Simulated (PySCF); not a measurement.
Gas-phase reaction: 3 H3SiPH2 ⇌ 3 PH + 6 H + c-Si3H6

Computed with PySCF and rigid-rotor harmonic-oscillator thermochemistry at 1 bar. † marks an energy on the PBE0/def2-TZVP geometry and frequencies; other levels use their own. MP2 freezes the core. Open shells (unrestricted): PH (multiplicity 3), H (multiplicity 2); the rest are closed-shell singlets. c-Si3H6: computed as isolated molecules; such fragments, hydroxides, amides, oligomers or adducts are transient or little studied in the gas. MP2 isn't extrapolated to the basis-set limit; its ΔH°(298 K) is 1969.3 kJ in def2-SVP and 2097.6 kJ in def2-TZVPP. The harmonic model lacks anharmonicity and excited electronic states, which grow with temperature; levels with a mode under 35 cm⁻¹ are left out. Internal rotation in H3SiPH2 is treated as a harmonic vibration of one conformer, which makes the entropy rough.

ΔH° and ΔS° at 298 K: M06-2X/def2-TZVP† 2159 kJ, 745 J/K; MP2/def2-SVP† 1969 kJ, 745 J/K; MP2/def2-TZVPP† 2098 kJ, 745 J/K; PBE/def2-SVP 2098 kJ, 745 J/K; PBE0/def2-QZVP† 2111 kJ, 745 J/K.

**Question.** With the heat capacities included, give log10 K (1 bar) at 500, 1000, 1200, 1800, 2000 K from M06-2X/def2-TZVP†, MP2/def2-SVP†, MP2/def2-TZVPP†, PBE/def2-SVP, PBE0/def2-QZVP†.

**Answer.** 
```json
[
 {"T (K)": "500", "M06-2X/def2-TZVP†": "-186.1", "MP2/def2-SVP†": "-166.3", "MP2/def2-TZVPP†": "-179.7", "PBE/def2-SVP": "-179.8", "PBE0/def2-QZVP†": "-181.0"},
 {"T (K)": "1000", "M06-2X/def2-TZVP†": "-72.0", "MP2/def2-SVP†": "-62.1", "MP2/def2-TZVPP†": "-68.8", "PBE/def2-SVP": "-68.9", "PBE0/def2-QZVP†": "-69.4"},
 {"T (K)": "1200", "M06-2X/def2-TZVP†": "-52.9", "MP2/def2-SVP†": "-44.6", "MP2/def2-TZVPP†": "-50.2", "PBE/def2-SVP": "-50.3", "PBE0/def2-QZVP†": "-50.7"},
 {"T (K)": "1800", "M06-2X/def2-TZVP†": "-21.0", "MP2/def2-SVP†": "-15.5", "MP2/def2-TZVPP†": "-19.2", "PBE/def2-SVP": "-19.4", "PBE0/def2-QZVP†": "-19.6"},
 {"T (K)": "2000", "M06-2X/def2-TZVP†": "-14.6", "MP2/def2-SVP†": "-9.7", "MP2/def2-TZVPP†": "-13.0", "PBE/def2-SVP": "-13.2", "PBE0/def2-QZVP†": "-13.4"}
]
```
